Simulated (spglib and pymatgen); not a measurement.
TlGaF6: a form to analyse

Data:

```cif
data_F6GaTl
_chemical_formula_sum 'Tl1 Ga1 F6'
_space_group_name_H-M_alt 'P 1'
_space_group_IT_number 1
_cell_length_a 5.57048
_cell_length_b 5.57048
_cell_length_c 5.57048
_cell_angle_alpha 54.450
_cell_angle_beta 54.450
_cell_angle_gamma 54.450
loop_
_space_group_symop_operation_xyz
  'x, y, z'
loop_
_atom_site_label
_atom_site_type_symbol
_atom_site_fract_x
_atom_site_fract_y
_atom_site_fract_z
_atom_site_occupancy
Tl1 Tl 0.00000 0.00000 0.00000 1
Ga1 Ga 0.50000 0.50000 0.50000 1
F1 F 0.87944 0.58045 0.27253 1
F2 F 0.12056 0.41955 0.72747 1
F3 F 0.27253 0.87944 0.58045 1
F4 F 0.72747 0.12056 0.41955 1
F5 F 0.58045 0.27253 0.87944 1
F6 F 0.41955 0.72747 0.12056 1
```

Problem. Reduce this cell to its standard setting and name the space group.

Solution. Trigonal, point group -3, Pearson symbol hR8; the primitive cell holds 8 atoms. Sites, in one of the equivalent choices of origin:

Space group R-3, hexagonal axes (No. 148); a = 5.0968 Å, b = 5.0968 Å, c = 14.1895 Å, α = 90.00°, β = 90.00°, γ = 120.00°

```csv
atom,site,symmetry,x,y,z
Tl,3a,-3.,0.0000,0.0000,0.0000
Ga,3b,-3.,0.0000,0.0000,0.5000
F,18f,1,0.0284,0.3647,0.2441
```

Structure: Materials Project mp-1216587, relaxed with DFT. By spglib and pymatgen, symprec 0.01 Å.
